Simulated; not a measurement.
H12CoO6, charge +1, singlet, at a GFN2-xTB geometry of the parent state (such geometries of metal compounds can be far from the true shape) (a state made from the parent by changing its charge); R2SCAN/def2-SV(P).

Here is a job for the program.
Input for the program:
```yaml
crystal:
  periodic: [false, false, false]
  atoms:
    - {symbol: Co, position_ang: [-0.00000000, -0.00000000, 0.00000000]}
    - {symbol: O, position_ang: [1.38170767, -0.75208194, -1.49026384]}
    - {symbol: H, position_ang: [2.30151986, -0.47618715, -1.58208809]}
    - {symbol: H, position_ang: [1.33957051, -1.66960512, -1.78611558]}
    - {symbol: O, position_ang: [-1.39651221, 0.82567230, 1.43654048]}
    - {symbol: H, position_ang: [-1.17714656, 0.86222891, 2.37552658]}
    - {symbol: H, position_ang: [-2.35669860, 0.75046940, 1.38185309]}
    - {symbol: O, position_ang: [-1.39506173, 0.40333023, -1.60833987]}
    - {symbol: H, position_ang: [-1.17846182, 0.17483789, -2.52049572]}
    - {symbol: H, position_ang: [-1.98870764, 1.16261453, -1.64927862]}
    - {symbol: O, position_ang: [-0.83555811, -1.99569659, 0.12110904]}
    - {symbol: H, position_ang: [-0.96682501, -2.49262032, 0.93746674]}
    - {symbol: H, position_ang: [-1.52802029, -2.28024468, -0.48772681]}
    - {symbol: O, position_ang: [0.91990813, 1.95856113, -0.11591796]}
    - {symbol: H, position_ang: [0.60259745, 2.68766610, 0.43077432]}
    - {symbol: H, position_ang: [1.28121012, 2.35421092, -0.91811881]}
    - {symbol: O, position_ang: [1.32551626, -0.43978513, 1.65687216]}
    - {symbol: H, position_ang: [1.72950128, -1.29848737, 1.83016569]}
    - {symbol: H, position_ang: [1.94146071, 0.22511690, 1.98803721]}
basis:
  gaussian:
    orbitals: def2-SV_P_.json
hamiltonian:
  xc: r2scan
total_charge: 1
```
The basis file holds def2-SV(P) in the JSON format of the Basis Set Exchange.

It wrote (shortened):

```
Functional definition: r2SCAN
1778 factors; their error is unknown
mean field evaluation 1: about -50031.7964 eV, gradient 1.6e2 eV
mean field evaluation 2: about -49432.2014 eV, gradient 3.7e2 eV
mean field evaluation 4: about -49940.6060 eV, gradient 2.5e2 eV
mean field evaluation 8: about -50073.8346 eV, gradient 1.4e0 eV
mean field evaluation 16: about -50073.9562 eV, gradient 7.1e-3 eV
mean field evaluation 32: about -50073.8343 eV, gradient 5.6e-2 eV
mean field evaluation 64: about -50073.9333 eV, gradient 1.3e-2 eV
mean field evaluation 96: about -50073.8379 eV, gradient 5.2e-1 eV
mean field evaluation 128: about -50073.8343 eV, gradient 7.0e-5 eV
mean field -50073.95619398 eV, -1840.1839487824 hartree, gradient 2.0e-5 eV, S^2 0.000000; 2 other end points of the search recorded, 0 dependent functions left out
reference -50073.95621994 eV, -1840.1839497362 hartree; 43, 43 occupied and 89, 89 virtual orbitals, 1778 factors
Total energy: -50073.95621994 eV, -1840.1839497362 hartree
```
